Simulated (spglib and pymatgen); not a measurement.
**Fe₂CoSe₄: one structure**

```yaml
crystal:
  lattice:
    - [6.09739, -1.73693, 0.00000]
    - [6.09739, 1.73693, 0.00000]
    - [-2.77144, 0.00000, 5.42044]
  atoms:
    - { symbol: Fe, position: [0.74117, 0.74117, 0.69387] }
    - { symbol: Fe, position: [0.25883, 0.25883, 0.30613] }
    - { symbol: Co, position: [0.00000, 0.00000, 0.00000] }
    - { symbol: Se, position: [0.63565, 0.63565, 0.97885] }
    - { symbol: Se, position: [0.36435, 0.36435, 0.02115] }
    - { symbol: Se, position: [0.89307, 0.89307, 0.55548] }
    - { symbol: Se, position: [0.10693, 0.10693, 0.44452] }
```

Q: Give it as an XYZ file.

A: 
```xyz
7
Lattice="6.0974 -1.7369 0.0000 6.0974 1.7369 0.0000 -2.7714 0.0000 5.4204" Properties=species:S:1:pos:R:3 pbc="T T T"
Fe     7.1154     0.0000     3.7611
Fe     2.3080     0.0000     1.6594
Co     0.0000     0.0000     0.0000
Se     5.0388     0.0000     5.3058
Se     4.3845     0.0000     0.1146
Se     9.3513     0.0000     3.0109
Se     0.0720     0.0000     2.4095
```

Coordinates from mp-1078104 of the Materials Project (computed, not measured). Worked out with spglib and pymatgen to 0.01 Å.
